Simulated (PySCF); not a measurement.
Gas-phase reaction: 2 BCl₃ + 3 H₂ + N₂ ⇌ 2 BCl₃.NH₃

Method: PySCF energies plus ideal-gas RRHO corrections (1 bar). † marks an energy on the PBE0/def2-TZVP geometry and frequencies; other levels use their own. MP2 freezes the core. All species are closed-shell singlets. Adducts (BCl₃.NH₃) have no counterpoise correction, and HF, PBE, BLYP, B3LYP and PBE0 lack dispersion. BCl₃.NH₃: computed as isolated molecules; such fragments, hydroxides, amides, oligomers or adducts are transient or little studied in the gas. MP2 isn't extrapolated to the basis-set limit.

| level | ΔH°(298 K), kJ |
|---|---|
| MP2/def2-TZVPP† | -290 |
| PBE/def2-TZVP† | ? |
| PBE0/def2-TZVP | -322 |
| LDA/def2-TZVP† | -459 |
| ωB97M-V/def2-TZVP† | ? |

Complete the blanks.


- PBE/def2-TZVP†, ΔH°(298 K), kJ: -275
- ωB97M-V/def2-TZVP†, ΔH°(298 K), kJ: -297
